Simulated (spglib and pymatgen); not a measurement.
Total pair distribution g(r) of the ideal crystal, all pairs weighted alike, broadened by a Gaussian of σ = 0.08 Å:

| r (Å) | g(r) |
|---|---|
| 2.4 | 0.00 |
| 2.5 | 0.01 |
| 2.6 | 0.17 |
| 2.7 | 1.42 |
| 2.8 | 5.11 |
| 2.9 | 6.65 |
| 3.0 | 2.13 |
| 3.1 | 0.15 |
| 3.2 | 0.00 |
| 3.3 | 0.00 |
| 3.4 | 0.00 |
| 3.5 | 0.02 |
| 3.6 | 0.37 |
| 3.7 | 1.65 |
| 3.8 | 1.55 |
| 3.9 | 0.31 |
| 4.0 | 0.01 |
| 4.1 | 0.01 |
| 4.2 | 0.23 |
| 4.3 | 1.75 |
| 4.4 | 2.76 |
| 4.5 | 0.92 |
| 4.6 | 0.08 |
| 4.7 | 0.33 |
| 4.8 | 1.78 |
| 4.9 | 2.03 |
| 5.0 | 0.66 |
| 5.1 | 1.66 |
| 5.2 | 3.70 |
| 5.3 | 2.23 |
| 5.4 | 0.50 |
| 5.5 | 0.57 |
| 5.6 | 0.51 |
| 5.7 | 0.66 |
| 5.8 | 0.75 |
| 5.9 | 0.20 |
| 6.0 | 0.01 |

Pick the candidate that matches the pair distribution.
(A) InBi, F-43m (No. 216), a = b = c = 6.7671 Å, α = β = γ = 90.00°
(B) InBi, P4/nmm, origin choice 1 (No. 129), a = b = 4.9108 Å, c = 5.2223 Å, α = β = γ = 90.00°
(C) GePt2, P-62m (No. 189), a = b = 6.7440 Å, c = 3.5410 Å, α = β = 90.00°, γ = 120.00°
(D) BiPt, P6₃/mmc (No. 194), a = b = 4.3823 Å, c = 5.5342 Å, α = β = 90.00°, γ = 120.00°

D, BiPt, P6₃/mmc (No. 194), a = b = 4.3823 Å, c = 5.5342 Å, α = β = 90.00°, γ = 120.00°

Other candidates: InBi, DFT-relaxed, Materials Project mp-23313; InBi, DFT-relaxed, Materials Project mp-1001833; GePt2, DFT-relaxed, Materials Project mp-20061.

Coordinates from mp-1066078 of the Materials Project (computed, not measured). Worked out with spglib and pymatgen to 0.01 Å.
